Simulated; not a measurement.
# Preparing Li4ZrO4 (Cmcm) as a host crystal

Aim: the runs on the perfect crystal Li4ZrO4 (Cmcm) that a defect calculation needs first.

Calculated with an electronic-structure code; plane-wave PAW DFT, PBEsol; relaxation of the host's cell and atoms; PAW set soft_1, in the first sound run; inputs show where later runs differ.

## (1) Starting point

Symmetry: Cmcm, No. 63, orthorhombic system. The conventional cell has a = 8.292 Å, b = 7.480 Å, c = 6.462 Å, α = 90.00°, β = 90.00°, γ = 90.00°. Nearest to Li lie 4 O at 1.97 to 1.99 Å. Nearest to Li lie 4 O at 1.99 to 2.19 Å. Nearest to Zr lie 4 O at 2.00 to 2.01 Å. Nearest to O lie 4 Li at 1.97 to 2.19 Å and 1 Zr at 2.01 Å. Nearest to O lie 4 Li at 1.99 Å and 1 Zr at 2.00 Å. Farther neighbours and most contacts between anions are not listed.

## (2) Host cell relaxation

Cell and atoms are relaxed together, until forces and stress fall under their thresholds.

cell/input.yaml

```yaml
crystal:
  lattice:
    - [4.146159, -3.740052, 0.0]
    - [4.146159, 3.740052, 0.0]
    - [0.0, 0.0, 6.462177]
  atoms:
    - { symbol: Li, position: [0.843496, 0.843496, 0.0] }
    - { symbol: Li, position: [0.843496, 0.843496, 0.5] }
    - { symbol: Li, position: [0.40145, 0.881865, 0.25] }
    - { symbol: Li, position: [0.881865, 0.40145, 0.75] }
    - { symbol: Li, position: [0.118135, 0.59855, 0.25] }
    - { symbol: Li, position: [0.59855, 0.118135, 0.75] }
    - { symbol: Li, position: [0.156504, 0.156504, 0.0] }
    - { symbol: Li, position: [0.156504, 0.156504, 0.5] }
    - { symbol: Zr, position: [0.345733, 0.654267, 0.75] }
    - { symbol: Zr, position: [0.654267, 0.345733, 0.25] }
    - { symbol: O, position: [0.726796, 0.690575, 0.25] }
    - { symbol: O, position: [0.690575, 0.726796, 0.75] }
    - { symbol: O, position: [0.798048, 0.201952, 0.511036] }
    - { symbol: O, position: [0.798048, 0.201952, 0.988964] }
    - { symbol: O, position: [0.201952, 0.798048, 0.011036] }
    - { symbol: O, position: [0.201952, 0.798048, 0.488964] }
    - { symbol: O, position: [0.309425, 0.273204, 0.25] }
    - { symbol: O, position: [0.273204, 0.309425, 0.75] }
basis:
  ecutwfc: 420
  xc_grid: 2
hamiltonian:
  xc: pbesol
  pseudopotentials: { kind: paw, paw: { folder: soft_1 }, xc_functional: pbe }
kpoints:
  mp_grid: { grid: [5, 5, 5] }
scf:
  occupations: { method: fixed }
  max_iter: 100
relax:
  f_tol: 0.005
  max_steps: 60
  cell: {}
output:
  forces: true
  stress: true
checkpoint:
  write: "../cell.run"
  compress: false
  write_wavefunctions: false
  write_every: 100000
```

Launch:

```console
$ dft run input.yaml --threads 4 --pin off --max-ram 7536MiB --backend cpu --events-out ev --progress --plain --runs-dir out
```

Numbers of over 12 decimals in the logs are rounded to 6 here.

Output:

```text
[... repeated set-up lines and file paths are left out, and long positions are rounded to six places ...]
Engine: dft, aarch64-unknown-linux-gnu
Pseudopotentials: kind: paw
Pseudopotential: Li, paw, valence charge 3, recommended cutoff 420 eV (normal), soft_1/Li.paw
Pseudopotential: Zr, paw, valence charge 12, recommended cutoff 420 eV (normal), soft_1/Zr.paw
Pseudopotential: O, paw, valence charge 6, recommended cutoff 420 eV (normal), soft_1/O.paw
Functional definition: PBEsol
  exchange = pbesol_x
  correlation = pbesol_c
Crystal: 18 atoms, lattice volume = 200.416 Å³
Basis set: ecut = 420 eV, 3945 PW (Γ), exchange–correlation on 80×80×90 points (8 copies of the dense FFT grid, shifted against one another)
Bands: 66, of which v1, the nominal top of the filled ones, is band 48 counted from 1 (47 counted from 0)
Symmetry: 8 space group operations
Space group: Cmcm (ITA 63), of the structure as read, at distance tolerance 5.9e-5 Å
k-points: 27 of 125
Non-local potential: Li, projectors of the file, l = 0: 3, l = 1: 2, l = 2: 1
Non-local potential: Zr, projectors of the file, l = 0: 3, l = 1: 2, l = 2: 2, l = 3: 1
Non-local potential: O, projectors of the file, l = 0: 2, l = 1: 2, l = 2: 1
PAW form: soft (Blöchl's): semilocal exchange-correlation on the pseudo side does not see the compensation charge
PAW frozen core: Zr, regenerated for the run's functional, and the local potential with it (the file was generated under x = pbe(κ = 0.804, μ = 0.219515), c = pbe(β = 0.066725))
PAW frozen core: O, regenerated for the run's functional, and the local potential with it (the file was generated under x = pbe(κ = 0.804, μ = 0.219515), c = pbe(β = 0.066725))
PAW one-centre angular grid: Li, 110 points (default); XC on 64 Gauss nodes
PAW one-centre angular grid: Zr, 590 points (default); XC on 64 Gauss nodes
PAW one-centre angular grid: O, 110 points (default); XC on 64 Gauss nodes
Initial density: superposition of atomic densities (chi_scale 0.1, normalization cell, long waves kept (reshape's long-wave potential 0.05 eV rms))
Initial wavefunctions: pseudopotential atomic-orbital guess
Functional: x = pbesol(κ = 0.804, μ = 0.123457), c = pbesol(β = 0.046)
SCF iter   1: F=—  HF=-14392.300658 eV  |F-HF|=—  |Δ(HF+E_count)|=         —  Δρ=5.19e-2  dr2=5.49e0  ethr=3.10e-3  ⟨swp⟩=4.3  Hψ=5832  notcnv=0  defer=342
preconditioner: auto → Resta (q_TF=auto, 2.413 Å⁻¹)  ε∞=4.1  [insulator: Δε(μ)=4.362 eV  Ē_g=11.959 eV  n_scr=40 (ndim 8)  ℏωp=21.0 eV  f_vac=0.000  ε∞_Penn≈4.1]
SCF iter   2: F=—  HF=-14391.523183 eV  |F-HF|=—  |Δ(HF+E_count)|=   7.77e-1  Δρ=2.91e-2  dr2=1.82e0  ethr=3.10e-3  ⟨swp⟩=3.0  Hψ=3373  notcnv=0  defer=307
SCF iter   3: F=—  HF=-14391.365908 eV  |F-HF|=—  |Δ(HF+E_count)|=   1.57e-1  Δρ=1.28e-2  dr2=2.69e-1  ethr=1.89e-3  ⟨swp⟩=2.0  Hψ=2204  notcnv=0  defer=161
automatic band count: iteration 3 solves 57 bands in place of 66: the levels show a gap, and the empty bands left out lie too high to hold charge; the band table lists the bands solved (type scf.n_extra_bands for more)
SCF iter   4: F=—  HF=-14391.343183 eV  |F-HF|=—  |Δ(HF+E_count)|=   2.27e-2  Δρ=5.08e-3  dr2=5.34e-2  ethr=2.80e-4  ⟨swp⟩=2.4  Hψ=2465  notcnv=0  defer=186
SCF iter   5: F=—  HF=-14391.344466 eV  |F-HF|=—  |Δ(HF+E_count)|=   1.28e-3  Δρ=1.29e-3  dr2=3.55e-3  ethr=5.56e-5  ⟨swp⟩=2.0  Hψ=2274  notcnv=0  defer=189
SCF iter   6: F=—  HF=-14391.347319 eV  |F-HF|=—  |Δ(HF+E_count)|=   2.85e-3  Δρ=9.41e-4  dr2=1.53e-3  ethr=3.70e-6  ⟨swp⟩=2.6  Hψ=2432  notcnv=0  defer=162
automatic band count: iteration 6 solves 56 bands in place of 57: the levels show a gap, and the empty bands left out lie too high to hold charge; the band table lists the bands solved (type scf.n_extra_bands for more)
SCF iter   7: F=—  HF=-14391.347138 eV  |F-HF|=—  |Δ(HF+E_count)|=   1.81e-4  Δρ=1.15e-4  dr2=1.82e-5  ethr=1.60e-6  ⟨swp⟩=2.0  Hψ=2307  notcnv=0  defer=156
SCF iter   8: F=—  HF=-14391.347284 eV  |F-HF|=—  |Δ(HF+E_count)|=   1.46e-4  Δρ=2.00e-5  dr2=8.42e-7  ethr=1.90e-8  ⟨swp⟩=2.0  Hψ=2622  notcnv=0  defer=25
SCF iter   9: F=-14391.347285 eV  HF=-14391.347285 eV  |F-HF|=2.41e-8  |Δ(HF+E_count)|=   8.60e-7  Δρ=3.55e-6  dr2=3.22e-8  ethr=1.04e-10  ⟨swp⟩=4.0  Hψ=5507  notcnv=0
SCF 1 converged in 9 iterations: F = -14391.347285 eV  dr2 = 3.22e-8
  greatest PAW one-centre occupation: 1.000 electrons in one spin orbital (limit 2), on the Li atom at site 7 (counted from 0), in its partial waves of l = 0
relax step   1: F+E_penalty+E_count = -14391.34728510 eV  Δ(F+E_penalty+E_count) = +0.000e0 eV  max|allowed force component| = 4.732e-1 eV/Å  Δτ_max = 0.0000 Å  P = -5.298 GPa  Ω = 200.416 Å³  (9 SCF iters, dr2 threshold 1.00e-7 eV, accepted)
[... the SCF cycles and remarks between the steps are left out from here to the last step ...]
relax step   2: F+E_penalty+E_count = -14391.50039835 eV  Δ(F+E_penalty+E_count) = -1.531e-1 eV  max|allowed force component| = 1.887e-1 eV/Å  Δτ_max = 0.0148 Å  P = -0.847 GPa  Ω = 194.291 Å³  energy of the carried Pulay correction = +1.157e-2 eV  (7 SCF iters, dr2 threshold 1.80e-6 eV, accepted)
relax step   3: F+E_penalty+E_count = -14391.52620480 eV  Δ(F+E_penalty+E_count) = -2.581e-2 eV  max|allowed force component| = 7.007e-2 eV/Å  Δτ_max = 0.0155 Å  P = -0.165 GPa  Ω = 191.550 Å³  energy of the carried Pulay correction = +1.686e-2 eV  (6 SCF iters, dr2 threshold 1.80e-6 eV, accepted)
relax step   4: F+E_penalty+E_count = -14391.52654137 eV  Δ(F+E_penalty+E_count) = -3.366e-4 eV  max|allowed force component| = 1.399e-1 eV/Å  Δτ_max = 0.0307 Å  P = -0.326 GPa  Ω = 190.558 Å³  energy of the carried Pulay correction = +1.880e-2 eV  (7 SCF iters, dr2 threshold 3.18e-7 eV, rejected (line search))
relax step   5: F+E_penalty+E_count = -14391.53172024 eV  Δ(F+E_penalty+E_count) = -5.515e-3 eV  max|allowed force component| = 1.593e-2 eV/Å  Δτ_max = 0.0090 Å  P = -0.027 GPa  Ω = 190.580 Å³  energy of the carried Pulay correction = +1.875e-2 eV  (9 SCF iters, accepted)
relax step   6: F+E_penalty+E_count = -14391.53238667 eV  Δ(F+E_penalty+E_count) = -6.664e-4 eV  max|allowed force component| = 9.107e-3 eV/Å  Δτ_max = 0.0052 Å  P = +0.004 GPa  Ω = 190.360 Å³  energy of the carried Pulay correction = +1.918e-2 eV  (7 SCF iters, dr2 threshold 2.45e-8 eV, accepted)
relax step   7: F+E_penalty+E_count = -14391.53241645 eV  Δ(F+E_penalty+E_count) = -2.978e-5 eV  max|allowed force component| = 1.541e-3 eV/Å  Δτ_max = 0.0016 Å  P = +0.000 GPa  Ω = 190.365 Å³  energy of the carried Pulay correction = +1.917e-2 eV  (7 SCF iters, dr2 threshold 5.18e-9 eV, accepted)
relax step   8: F+E_penalty+E_count = -14391.51822713 eV  Δ(F+E_penalty+E_count) = +1.419e-2 eV  max|allowed force component| = 1.575e-3 eV/Å  Δτ_max = 0.0000 Å  P = -0.151 GPa  Ω = 190.365 Å³  stress off target by 1.61e-1 GPa  SCF on the basis re-selected at this cell (its energy is not comparable with the rows above)  (7 SCF iters)
relax step   9: F+E_penalty+E_count = -14391.51916048 eV  Δ(F+E_penalty+E_count) = -9.334e-4 eV  max|allowed force component| = 2.394e-3 eV/Å  Δτ_max = 0.0016 Å  P = +0.001 GPa  Ω = 189.981 Å³  energy of the carried Pulay correction = +7.469e-4 eV  (6 SCF iters, dr2 threshold 6.50e-8 eV, accepted)
iter 1 solved again at ethr=1.36e-8 eV; its pass at ethr=3.10e-3 eV (dr2=1.31e-5 eV) is discarded
SCF iter   1: F=—  HF=-14391.518413 eV  |F-HF|=—  |Δ(HF+E_count)|=         —  Δρ=1.19e-5  dr2=3.91e-8  ethr=1.36e-8  ⟨swp⟩=3.0  Hψ=10650  notcnv=0  defer=430
SCF iter   2: F=—  HF=-14391.518491 eV  |F-HF|=—  |Δ(HF+E_count)|=   7.82e-5  Δρ=5.87e-6  dr2=1.27e-8  ethr=4.07e-11  ⟨swp⟩=2.0  Hψ=2741  notcnv=0  defer=321
SCF iter   3: F=—  HF=-14391.518491 eV  |F-HF|=—  |Δ(HF+E_count)|=   1.76e-8  Δρ=2.27e-6  dr2=1.99e-9  ethr=1.32e-11  ⟨swp⟩=2.0  Hψ=2108  notcnv=0  defer=321
SCF iter   4: F=—  HF=-14391.518491 eV  |F-HF|=—  |Δ(HF+E_count)|=   2.98e-9  Δρ=5.67e-7  dr2=4.94e-10  ethr=2.08e-12  ⟨swp⟩=2.0  Hψ=2363  notcnv=0  defer=322
SCF iter   5: F=-14391.518491 eV  HF=-14391.518491 eV  |F-HF|=1.09e-11  |Δ(HF+E_count)|=  2.91e-11  Δρ=1.67e-7  dr2=4.93e-11  ethr=1.00e-12  ⟨swp⟩=4.0  Hψ=5122  notcnv=0
SCF 10 converged in 5 iterations: F = -14391.518491 eV  dr2 = 4.93e-11
relax step  10: F+E_penalty+E_count = -14391.51849088 eV  Δ(F+E_penalty+E_count) = +6.696e-4 eV  max|allowed force component| = 2.401e-3 eV/Å  Δτ_max = 0.0000 Å  P = -0.004 GPa  Ω = 189.981 Å³  stress off target by 8.64e-3 GPa  SCF on the basis re-selected at this cell (its energy is not comparable with the rows above)  (5 SCF iters)
basis re-selected at this cell: Δ(F+E_penalty+E_count) = +6.696e-4 eV, ΔP = -0.004 GPa vs the last step (what re-selecting the basis moved, of the pressure what is left beyond the Pulay correction that the steps carried, after the strain that the cell walked [...]
SCF converged after 5 iterations
Free energy (F): -14391.518491 eV
Harris-Foulkes:  -14391.518491 eV  (|F-HF|=1.09e-11)
Internal energy: -14391.518491 eV  (E = F + TS)
E sigma→0 (E₀):  -14391.518491 eV
Fermi energy:    4.380104 eV
--- Per-component energies (eV) ---
  E_band       = -1044.105140
  E_kinetic    = 2124.313643
  E_local      = -5526.394502  (includes V_loc(G=0)·N_el)
  E_nonlocal   = 418.264260
  E_hartree    = 1901.171351
  E_xc         = -952.371178
  E_vxc        = -1193.732282  (∫ρ·V_xc dr)
  E_paw        = -7256.259527  (= ΣΔE_a)
  E_vpaw       = -668.907050  (= ΣTr[D̂ρ^β])
  E_aug_tail   = 0.008259  (compensation charges beyond the density's cutoff)
  E_ewald      = -5100.864542
  E_core_change = 0.613745  (= ΣΔE_core)
  E_smearing   = -0.000000  (= −TS)
  E_closure    = -0.000000  (closes the sum)
  Σ components = -14391.518491   (vs F -14391.518491, Δ=0.00e0)
--- Forces (eV/Å), atoms counted from 1 ---
  atom   1  Li    -0.00011276    -0.00000000    -0.00000000
  atom   2  Li    -0.00011276    -0.00000000     0.00000000
  atom   3  Li    -0.00073016    -0.00023907    -0.00000000
  atom   4  Li    -0.00073016     0.00023907    -0.00000000
  atom   5  Li     0.00073016    -0.00023907     0.00000000
  atom   6  Li     0.00073016     0.00023907     0.00000000
  atom   7  Li     0.00011276     0.00000000     0.00000000
  atom   8  Li     0.00011276     0.00000000    -0.00000000
  atom   9  Zr     0.00000000    -0.00240075    -0.00000000
  atom  10  Zr    -0.00000000     0.00240075     0.00000000
  atom  11  O      0.00091390    -0.00062347    -0.00000000
  atom  12  O      0.00091390     0.00062347    -0.00000000
  atom  13  O     -0.00000000    -0.00118457     0.00081035
  atom  14  O     -0.00000000    -0.00118457    -0.00081035
  atom  15  O      0.00000000     0.00118457     0.00081035
  atom  16  O      0.00000000     0.00118457    -0.00081035
  atom  17  O     -0.00091390    -0.00062347     0.00000000
  atom  18  O     -0.00091390     0.00062347     0.00000000
  max |Σ_I F_I| component: 6.94e-18 eV/Å
--- Stress (GPa, compression-positive) ---
       -0.005073       0.000000      -0.000000
        0.000000      -0.008645       0.000000
       -0.000000       0.000000       0.003128
  P = ⅓ Tr σ = -0.0035 GPa (-0.035 kbar)
--- Relaxed structure (8 steps of the walk, 7 accepted, 2 SCFs on fresh bases) ---
  F+E_penalty+E_count = -14391.51849088 eV   max|allowed force component| = 2.401e-3 eV/Å   (the final SCF, on the basis selected at the relaxed cell)
  cell:  # Å, volume = 189.9813 Å³
    - [4.077887, -3.655958, 0.0]
    - [4.077887, 3.655958, 0.0]
    - [0.0, 0.0, 6.371542]
  atoms:
    - { symbol: Li, position: [0.843632, 0.843632, 0.0] }
    - { symbol: Li, position: [0.843632, 0.843632, 0.500000] }
    - { symbol: Li, position: [0.399866, 0.885865, 0.250000] }
    - { symbol: Li, position: [0.885865, 0.399866, 0.750000] }
    - { symbol: Li, position: [0.114135, 0.600134, 0.250000] }
    - { symbol: Li, position: [0.600134, 0.114135, 0.750000] }
    - { symbol: Li, position: [0.156368, 0.156368, 0.0] }
    - { symbol: Li, position: [0.156368, 0.156368, 0.500000] }
    - { symbol: Zr, position: [0.347710, 0.652290, 0.750000] }
    - { symbol: Zr, position: [0.652290, 0.347710, 0.250000] }
    - { symbol: O, position: [0.727315, 0.693064, 0.250000] }
    - { symbol: O, position: [0.693064, 0.727315, 0.750000] }
    - { symbol: O, position: [0.796275, 0.203725, 0.510873] }
    - { symbol: O, position: [0.796275, 0.203725, 0.989127] }
    - { symbol: O, position: [0.203725, 0.796275, 0.010873] }
    - { symbol: O, position: [0.203725, 0.796275, 0.489127] }
    - { symbol: O, position: [0.306936, 0.272685, 0.250000] }
    - { symbol: O, position: [0.272685, 0.306936, 0.750000] }
```

It took 41 s on 4 threads of Arm Neoverse V2, shared host; peak memory 0.78 GiB; 2.7 min of CPU time.

The steps of the relaxation:

| step | energy less that of the first step (eV) | largest force component (eV/Å) | pressure (GPa) | volume (Å³) |
| --- | --- | --- | --- | --- |
| 1 | 0.0000 | 0.4732 | -5.30 | 200.42 |
| 2 | -0.1531 | 0.1887 | -0.85 | 194.29 |
| 3 | -0.1789 | 0.0701 | -0.16 | 191.55 |
| 4 | -0.1793 | 0.1399 | -0.33 | 190.56 |
| 5 | -0.1844 | 0.0159 | -0.03 | 190.58 |
| 6 | -0.1851 | 0.0091 | 0.00 | 190.36 |
| 7 | -0.1851 | 0.0015 | 0.00 | 190.37 |
| 8 | -0.1709 | 0.0016 | -0.15 | 190.37 |
| 9 | -0.1719 | 0.0024 | 0.00 | 189.98 |
| 10* | -0.1712 | 0.0024 | 0.00 | 189.98 |

Relaxation steps marked * repeat the geometry before them on a plane-wave basis chosen anew for their cell, so energy and pressure can jump there. The log counts 2 steps on a newly chosen plane-wave basis, not all of them marked here; energy and pressure can jump at such steps. Relaxation step 4 was tried and not accepted.

Forces are held to the 8 operations that the run works with; a distortion that breaks them can't arise in this run.

| conventional cell, symmetrised | before | after | change |
| --- | --- | --- | --- |
| a (Å) | 8.292 | 8.156 | -1.6 % |
| b (Å) | 7.480 | 7.312 | -2.2 % |
| c (Å) | 6.462 | 6.372 | -1.4 % |
| volume (Å³/atom) | 11.13 | 10.55 | -5.2 % |

The atoms that moved most (Å, as changes of fractional coordinates times the final cell):

| atom | dx | dy | dz | length |
| --- | --- | --- | --- | --- |
| Li6 | -0.010 | -0.020 | 0.000 | 0.023 |
| Li5 | -0.010 | 0.020 | 0.000 | 0.023 |
| Li4 | 0.010 | -0.020 | 0.000 | 0.023 |
| Li3 | 0.010 | 0.020 | 0.000 | 0.023 |
| Zr10 | 0.000 | 0.014 | 0.000 | 0.014 |
| Zr9 | 0.000 | -0.014 | 0.000 | 0.014 |
| O18 | -0.012 | -0.007 | 0.000 | 0.014 |
| O17 | -0.012 | 0.007 | 0.000 | 0.014 |

Numbers from this step:

| Quantity | Value |
| --- | --- |
| pressure | -0.003530 GPa |

The relaxation ends with a largest force component of 0.0024 eV/Å and a pressure of 0.00 GPa.

(Part 1 of 4 ends here.)

[Logs are printed without paths, hosts, clocks, repeated set-up lines and the standing remarks that a program may print on its own settings, such as how far it seeks lower states.]

[Hosts, paths, dates, database ids (printed as entryN), source tags and the programs' standing remarks are cut or masked in the printed files.]

[Runs of the host that timed out are not shown.]

[For some hosts the program warned that the k-mesh of the response run may be too coarse for force constants and the static dielectric constant; such warnings are not always shown.]
